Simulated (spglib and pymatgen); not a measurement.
## RbVSe2 in Fddd

Space group Fddd, origin choice 1 (No. 70); a = 6.0203 Å, b = 13.9905 Å, c = 24.4898 Å, α = 90.00°, β = 90.00°, γ = 90.00°

```csv
atom,site,symmetry,x,y,z
Rb,16g,..2,0.0000,0.0000,0.3223
V,8b,222,0.5000,0.5000,0.5000
V,8a,222,0.0000,0.0000,0.0000
Se,32h,1,0.2518,0.0984,0.0530
```

Question: Do the factor-group analysis of the Γ-point phonons.

Answer: Point group mmm, 16 atoms in the primitive cell, 48 modes. Γ = 4Ag + 6B1g + 7B2g + 7B3g + 4Au + 6B1u + 7B2u + 7B3u. Acoustic: B1u + B2u + B3u. IR active: 5B1u + 6B2u + 6B3u. Raman active: 4Ag + 6B1g + 7B2g + 7B3g. Silent: 4Au. (Labels as in phonopy's character tables, standard setting.)

The structure is the DFT-relaxed one (GGA, GGA+U or r2SCAN) of Materials Project entry mp-12024. (spglib and pymatgen; tolerance 0.01 Å.)
